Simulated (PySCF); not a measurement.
Gas-phase reaction: 2 TiCl₄ + N₂H₂ + H₂ = 2 TiCl₃NH₂ + 2 Cl

Computed with PySCF and rigid-rotor harmonic-oscillator thermochemistry at 1 bar. † marks an energy on the PBE0/def2-TZVP geometry and frequencies; other levels use their own. MP2 and CCSD(T) freeze the core. Open shells (unrestricted): Cl (multiplicity 2, electronic degeneracy 6); the rest are closed-shell singlets. Spin-orbit splitting is ignored; it lowers the true energy and changes the entropy of Cl. B3LYP is the form with VWN-RPA correlation. TiCl₃NH₂: computed as isolated molecules; such fragments, hydroxides, amides, oligomers or adducts are transient or little studied in the gas. MP2 isn't extrapolated to the basis-set limit; its ΔH°(298 K) is 242.7 kJ in def2-SVP and 270.5 kJ in def2-TZVPP. CCSD(T) isn't extrapolated to the basis-set limit. The harmonic model lacks anharmonicity and excited electronic states, which grow with temperature; levels with a mode under 35 cm⁻¹ are left out. Soft modes under 120 cm⁻¹ make the harmonic entropy rough for TiCl₄, TiCl₃NH₂. Warning, large T1 diagnostic: TiCl₄, TiCl₃NH₂ (CCSD(T)/def2-SVP†).

```
level              ΔE electronic, kJ  ΔH°(298 K), kJ  ΔS°(298 K), J/K  ΔG°(2500 K), kJ
-----------------  -----------------  --------------  ---------------  ---------------
B3LYP/def2-TZVP†                 230             248               63               38
BLYP/def2-TZVP†                  259             277               63               67
CCSD(T)/def2-SVP†                212             230               63               20
HF/def2-TZVP†                     71              89               63             -121
M06-2X/def2-TZVP†                224             242               63               32
MP2/def2-SVP†                    225             243               63               33
MP2/def2-TZVPP†                  253             270               63               61
PBE0/def2-QZVP†                  229             247               63               37
PBE0/def2-SVP†                   218             236               63               26
PBE0/def2-TZVP                   232             250               63               40
r2SCAN/def2-TZVP†                249             267               63               57
```
ΔH° is lowest at HF/def2-TZVP† and highest at BLYP/def2-TZVP†. No reference value is set beside these.
